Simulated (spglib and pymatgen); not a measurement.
Space group Pmmn, origin choice 1 (No. 59); a = 4.4657 Å, b = 13.5520 Å, c = 10.1641 Å, α = β = γ = 90.00°

```json
[
 {"atom": "Ce", "site": "4e", "symmetry": "m..", "x": "0.0000", "y": "0.1720", "z": "0.2527"},
 {"atom": "Ce", "site": "2b", "symmetry": "mm2", "x": "0.0000", "y": "0.5000", "z": "0.2582"},
 {"atom": "Sb", "site": "4e", "symmetry": "m..", "x": "0.5000", "y": "0.1280", "z": "0.0207"},
 {"atom": "Sb", "site": "4e", "symmetry": "m..", "x": "0.0000", "y": "0.1652", "z": "0.6361"},
 {"atom": "Sb", "site": "2b", "symmetry": "mm2", "x": "0.5000", "y": "0.0000", "z": "0.3323"},
 {"atom": "Pd", "site": "4e", "symmetry": "m..", "x": "0.0000", "y": "0.3405", "z": "0.5079"},
 {"atom": "Pd", "site": "4e", "symmetry": "m..", "x": "0.5000", "y": "0.3179", "z": "0.1069"},
 {"atom": "Pd", "site": "2a", "symmetry": "mm2", "x": "0.0000", "y": "0.0000", "z": "0.0172"},
 {"atom": "Pd", "site": "2a", "symmetry": "mm2", "x": "0.0000", "y": "0.0000", "z": "0.4864"}
]
```

Task: Decompose the zone-centre vibrations into irreducible representations and say which are IR or Raman active.

Result: Point group mmm, 28 atoms in the primitive cell, 84 modes. Γ = 14Ag + 5B1g + 9B2g + 14B3g + 5Au + 14B1u + 14B2u + 9B3u. Acoustic: B1u + B2u + B3u. IR active: 13B1u + 13B2u + 8B3u. Raman active: 14Ag + 5B1g + 9B2g + 14B3g. Silent: 5Au. (Labels as in phonopy's character tables, standard setting.)

The structure is the DFT-relaxed one (GGA, GGA+U or r2SCAN) of Materials Project entry mp-662558. By spglib and pymatgen, symprec 0.01 Å.
